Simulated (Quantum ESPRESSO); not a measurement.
**Input and output of a self-consistent single point for Li2NbO3 (P1, 12 atoms in the cell) (Quantum ESPRESSO)**

Computed with LDA (PZ), GBRV 1.5 ultrasoft (LDA) pseudopotentials (plane waves; Quantum ESPRESSO).

This input was run:

```fortran
&CONTROL
    calculation = 'scf',
    outdir = './out',
    pseudo_dir = './',
    tprnfor = .true.,
    tstress = .true.,
/
&SYSTEM
    ibrav = 0,
    nat = 12,
    ntyp = 3,
    ecutwfc = 40,
    ecutrho = 320,
    occupations = 'smearing',
    smearing = 'fd',
    degauss = 0.0073499,
/
&ELECTRONS
    conv_thr = 1e-10,
    mixing_beta = 0.7,
/
ATOMIC_SPECIES
Li     6.9400  li_lda_v1.4.uspp.F.UPF
Nb    92.9064  nb_lda_v1.uspp.F.UPF
O     15.9990  o_lda_v1.2.uspp.F.UPF
ATOMIC_POSITIONS {crystal}
Li    0.2604260000    0.7390150000    0.2542680000
Li    0.7412990000    0.2698860000    0.7501210000
Li    0.5747550000    0.4160590000    0.2499830000
Li    0.4226510000    0.5801530000    0.7518710000
Nb    0.9119750000    0.0822430000    0.2423450000
Nb    0.0822250000    0.9093700000    0.7499220000
O     0.6819130000    0.8423190000    0.4983910000
O     0.3215250000    0.1575130000    0.4989590000
O     0.1572570000    0.3188470000    0.0028180000
O     0.8414360000    0.6785420000    0.9941520000
O     0.5030880000    0.0062230000    0.0028680000
O     0.0014490000    0.4998300000    0.5043030000
K_POINTS {automatic}
4 4 4  1 1 1
CELL_PARAMETERS {angstrom}
   2.6936800000    -4.4291650000     0.0000000000
   2.6936800000     4.4291650000     0.0000000000
  -1.9480130000     0.0000000000     4.8267140000
```

Output, abridged:

```
     G-vector sticks info
     --------------------
     sticks:   dense  smooth     PW     G-vecs:    dense   smooth      PW
     Sum        2155    1081    329                75117    26599    4441

     bravais-lattice index     =            0
     lattice parameter (alat)  =       9.7963  a.u.
     unit-cell volume          =     777.2237 (a.u.)^3
     number of atoms/cell      =           12
     number of atomic types    =            3
     number of electrons       =        74.00
     number of Kohn-Sham states=           44
     kinetic-energy cutoff     =      40.0000  Ry
     charge density cutoff     =     320.0000  Ry
     scf convergence threshold =      1.0E-10
     mixing beta               =       0.7000
     number of iterations used =            8  plain     mixing
     Exchange-correlation= SLA  PZ   NOGX NOGC
                           (   1   1   0   0   0   0   0)

     crystal axes: (cart. coord. in units of alat)
               a(1) = (   0.519618  -0.854398   0.000000 )
               a(2) = (   0.519618   0.854398   0.000000 )
               a(3) = (  -0.375777   0.000000   0.931087 )

     reciprocal axes: (cart. coord. in units 2 pi/alat)
               b(1) = (  0.962244 -0.585207  0.388352 )
               b(2) = (  0.962244  0.585207  0.388352 )
               b(3) = ( -0.000000  0.000000  1.074014 )

     ./li_lda_v1.4.uspp.F.UPF
     Pseudo is Ultrasoft, Zval =  3.0
     Using radial grid of  751 points,  5 beta functions with:
     Q(r) pseudized with 10 coefficients,  rinner =    1.150   1.150   1.150

     ./nb_lda_v1.uspp.F.UPF
     Pseudo is Ultrasoft + core correction, Zval = 13.0
     Using radial grid of  887 points,  6 beta functions with:
     Q(r) pseudized with  6 coefficients,  rinner =    1.000   1.000   1.000
                                                       1.000   1.000

     ./o_lda_v1.2.uspp.F.UPF
     Pseudo is Ultrasoft + core correction, Zval =  6.0
     Using radial grid of  737 points,  5 beta functions with:
     Q(r) pseudized with  8 coefficients,  rinner =    0.900   0.900   0.900
                                                       0.900   0.900

     atomic species   valence    mass     pseudopotential
     Li                3.00     6.94000     Li( 1.00)
     Nb               13.00    92.90640     Nb( 1.00)
     O                 6.00    15.99900     O ( 1.00)

     No symmetry found

   Cartesian axes

     site n.     atom                  positions (alat units)
         1        Li     tau(   1) = (   0.4237799   0.4089057   0.2367456  )
         2        Li     tau(   2) = (   0.2435520  -0.4027745   0.6984277  )
         3        Li     tau(   3) = (   0.4209073  -0.1355896   0.2327559  )
         4        Li     tau(   4) = (   0.2385395   0.1345695   0.7000571  )
         5        Nb     tau(   5) = (   0.4255463  -0.7089217   0.2256442  )
         6        Nb     tau(   6) = (   0.2334475   0.7067114   0.6982424  )
         7        O      tau(   7) = (   0.6047351   0.1370506   0.4640452  )
         8        O      tau(   8) = (   0.0614196  -0.1401316   0.4645741  )
         9        O      tau(   9) = (   0.2463335   0.1380622   0.0026238  )
        10        O      tau(  10) = (   0.4162290  -0.1391764   0.9256417  )
        11        O      tau(  11) = (   0.2635697  -0.4245207   0.0026704  )
        12        O      tau(  12) = (   0.0709683   0.4258159   0.4695498  )

     number of k points=    32  Fermi-Dirac smearing, width (Ry)=  0.0073
                       cart. coord. in units 2pi/alat
        k(    1) = (   0.2405611   0.0000000   0.2313398), wk =   0.0625000
        k(    2) = (   0.2405611   0.0000000   0.4998432), wk =   0.0625000
        k(    3) = (   0.2405611   0.0000000  -0.3056671), wk =   0.0625000
   [... 29 lines left out ...]

     Dense  grid:    75117 G-vectors     FFT dimensions: (  60,  60,  60)

     Smooth grid:    26599 G-vectors     FFT dimensions: (  40,  40,  40)

     Initial potential from superposition of free atoms

     starting charge      72.1927, renormalised to      74.0000

     Self-consistent Calculation

     iteration #  1     ecut=    40.00 Ry     beta= 0.70
     Davidson diagonalization with overlap
     ethr =  1.00E-02,  avg # of iterations =  2.0

     total energy              =    -486.22952885 Ry
     estimated scf accuracy    <       4.08230140 Ry

     iteration #  2     ecut=    40.00 Ry     beta= 0.70
     Davidson diagonalization with overlap
     ethr =  5.52E-03,  avg # of iterations =  6.1

     total energy              =    -483.58970903 Ry
     estimated scf accuracy    <      23.33751686 Ry

     iteration #  3     ecut=    40.00 Ry     beta= 0.70
     Davidson diagonalization with overlap
     ethr =  5.52E-03,  avg # of iterations =  4.0

     total energy              =    -488.42398233 Ry
     estimated scf accuracy    <       0.56858973 Ry

   [... 11 blocks of this kind left out ...]

     iteration # 15     ecut=    40.00 Ry     beta= 0.70
     Davidson diagonalization with overlap
     ethr =  1.34E-12,  avg # of iterations =  4.8

     total energy              =    -488.33991903 Ry
     estimated scf accuracy    <          6.9E-10 Ry

     iteration # 16     ecut=    40.00 Ry     beta= 0.70
     Davidson diagonalization with overlap
     ethr =  9.37E-13,  avg # of iterations =  2.0

     End of self-consistent calculation

          k = 0.2406 0.0000 0.2313 (  3306 PWs)   bands (ev):

   -46.1692 -46.1076 -34.3560 -34.3049 -34.2251 -34.1546 -22.6522 -22.4772
   -22.3851 -22.3337 -22.1987 -22.0932  -9.0946  -8.7460  -8.4096  -8.2313
    -8.0016  -7.8872   3.1225   3.4591   3.4748   3.8791   4.0001   4.2915
     4.5035   4.5982   4.9421   5.0329   5.4643   5.7647   5.9259   6.0558
     6.4382   6.5028   6.8167   6.8828  10.7714  10.9233  11.5015  11.6552
    11.8071  11.9597  13.9433  14.1400

          k = 0.2406 0.0000 0.4998 (  3297 PWs)   bands (ev):

   -46.1518 -46.1252 -34.3551 -34.3055 -34.2254 -34.1548 -22.6031 -22.5201
   -22.3816 -22.3352 -22.1772 -22.1255  -8.8316  -8.7061  -8.6133  -8.3508
    -7.9755  -7.9088   3.0937   3.3863   3.7377   3.7995   4.1082   4.2111
     4.5090   4.8225   5.0371   5.1398   5.2940   5.6176   5.8324   6.1653
     6.3270   6.4157   6.6270   6.9486  10.8130  10.9416  11.0851  11.6416
    11.8309  12.0418  13.9681  14.4212

   [... 30 blocks of this kind left out ...]

     the Fermi energy is    10.4645 ev

!    total energy              =    -488.33991903 Ry
     estimated scf accuracy    <          9.6E-11 Ry
     smearing contrib. (-TS)   =      -0.01136649 Ry
     internal energy E=F+TS    =    -488.32855254 Ry

     The total energy is F=E-TS. E is the sum of the following terms:
     one-electron contribution =    -143.71708184 Ry
     hartree contribution      =     103.58312272 Ry
     xc contribution           =     -92.84193245 Ry
     ewald contribution        =    -355.35266098 Ry

     convergence has been achieved in  16 iterations

     Forces acting on atoms (cartesian axes, Ry/au):

     atom    1 type  1   force =     0.00082119   -0.00235301    0.00141300
     atom    2 type  1   force =    -0.00254424   -0.00263093   -0.00284268
     atom    3 type  1   force =    -0.00038860    0.00098955    0.00250903
     atom    4 type  1   force =    -0.00432478   -0.00050955   -0.00464946
     atom    5 type  2   force =     0.01326080   -0.00674569    0.01929440
     atom    6 type  2   force =     0.01218354    0.01328721   -0.00407105
     atom    7 type  3   force =     0.02660686   -0.02134845   -0.00198496
     atom    8 type  3   force =    -0.03776498    0.02462910   -0.00009371
     atom    9 type  3   force =    -0.01892584   -0.01306732    0.00072912
     atom   10 type  3   force =     0.01627995    0.01387134    0.00111810
     atom   11 type  3   force =    -0.00629304   -0.00461571   -0.00450013
     atom   12 type  3   force =     0.00108916   -0.00150654   -0.00692167

     Total force =     0.073034     Total SCF correction =     0.000022

          total   stress  (Ry/bohr**3)                   (kbar)     P=     -145.34
  -0.00097516   0.00005649  -0.00000520         -143.45        8.31       -0.77
   0.00005649  -0.00100715   0.00000466            8.31     -148.16        0.69
  -0.00000520   0.00000466  -0.00098176           -0.77        0.69     -144.42

   JOB DONE.
```

The run converged in 16 iterations.

The starting cell comes from a database of computed structures (which also holds hypothetical and non-ambient phases and stackings), without a prior relaxation at this level. Its atoms were displaced at random from the sites of space group no. 15. Spin polarisation is off. With a pressure of about -15 GPa the cell is away from its equilibrium volume at this level. Forces in this geometry exceed 1 eV/Å.

Cost on one core of a shared machine: roughly 3 min.
